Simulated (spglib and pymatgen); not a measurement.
**Nd3Se4 in I-43d**

Space group I-43d (No. 220); a = b = c = 8.940 Å, α = β = γ = 90.00°

| atom | site | symmetry | x | y | z |
|---|---|---|---|---|---|
| Nd | 12a | -4.. | 0.0000 | 0.2500 | 0.3750 |
| Se | 16c | .3. | 0.0741 | 0.0741 | 0.0741 |

All Se atoms are moved by 0.15 Å along [110], the rest is kept.

Q: Which space group has the crystal after this change?

A: Monoclinic, point group m (order 2, from 24), Pearson symbol mS28. Geometry alone; nothing is said of energy. Sites in one of the equivalent settings:

Space group Cc (No. 9); a = 8.9395 Å, b = 12.6424 Å, c = 7.7418 Å, α = 90.00°, β = 125.26°, γ = 90.00°

```tsv
atom	site	symmetry	x	y	z
Nd	4a	1	0.1875	0.5625	0.3750
Nd	4a	1	0.0625	0.1875	0.1250
Nd	4a	1	0.2500	0.8750	0.2500
Se	4a	1	0.4881	0.5000	0.3281
Se	4a	1	0.4140	0.0741	0.4763
Se	4a	1	0.3863	0.2500	0.1245
Se	4a	1	0.1640	0.3241	0.4763
```

Coordinates from mp-568098 of the Materials Project (computed, not measured). By spglib and pymatgen, symprec 0.01 Å.
